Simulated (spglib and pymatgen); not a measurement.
Space group P6/mmm (No. 191); a = 4.9890 Å, b = 4.9890 Å, c = 9.7874 Å, α = 90.00°, β = 90.00°, γ = 120.00°

| atom | site | symmetry | x | y | z |
|---|---|---|---|---|---|
| Lu | 1a | 6/mmm | 0.0000 | 0.0000 | 0.0000 |
| Lu | 2e | 6mm | 0.0000 | 0.0000 | 0.3413 |
| Co | 2c | -6m2 | 0.3333 | 0.6667 | 0.0000 |
| Co | 3g | mmm | 0.5000 | 0.5000 | 0.5000 |
| Co | 6i | 2mm | 0.5000 | 0.5000 | 0.2016 |
| B | 4h | 3m. | 0.3333 | 0.6667 | 0.3494 |

All Co atoms are moved by 0.15 Å along [111], the rest is kept.

Question: Give the symmetry of the changed crystal and its independent sites.

Answer: Monoclinic, point group m (order 2, from 24), Pearson symbol mS36. Geometry alone; nothing is said of energy. Sites in one of the equivalent settings:

Space group Cm (No. 8); a = 4.9890 Å, b = 8.6413 Å, c = 9.7874 Å, α = β = γ = 90.00°

```json
[
 {"atom": "Lu", "site": "2a", "symmetry": "m", "x": "0.0000", "y": "0.0000", "z": "0.0000"},
 {"atom": "Lu", "site": "2a", "symmetry": "m", "x": "0.0000", "y": "0.0000", "z": "0.6587"},
 {"atom": "Lu", "site": "2a", "symmetry": "m", "x": "0.0000", "y": "0.0000", "z": "0.3413"},
 {"atom": "Co", "site": "4b", "symmetry": "1", "x": "0.0137", "y": "0.3333", "z": "0.0137"},
 {"atom": "Co", "site": "2a", "symmetry": "m", "x": "0.5137", "y": "0.0000", "z": "0.5137"},
 {"atom": "Co", "site": "4b", "symmetry": "1", "x": "0.2637", "y": "0.2500", "z": "0.5137"},
 {"atom": "Co", "site": "2a", "symmetry": "m", "x": "0.0137", "y": "0.5000", "z": "0.8121"},
 {"atom": "Co", "site": "2a", "symmetry": "m", "x": "0.0137", "y": "0.5000", "z": "0.2152"},
 {"atom": "Co", "site": "4b", "symmetry": "1", "x": "0.2637", "y": "0.2500", "z": "0.8121"},
 {"atom": "Co", "site": "4b", "symmetry": "1", "x": "0.2637", "y": "0.2500", "z": "0.2152"},
 {"atom": "B", "site": "4b", "symmetry": "1", "x": "0.0000", "y": "0.3333", "z": "0.6506"},
 {"atom": "B", "site": "4b", "symmetry": "1", "x": "0.0000", "y": "0.3333", "z": "0.3494"}
]
```

The structure is the DFT-relaxed one (GGA, GGA+U or r2SCAN) of Materials Project entry mp-1188111. Analysis: spglib and pymatgen, 0.01 Å.
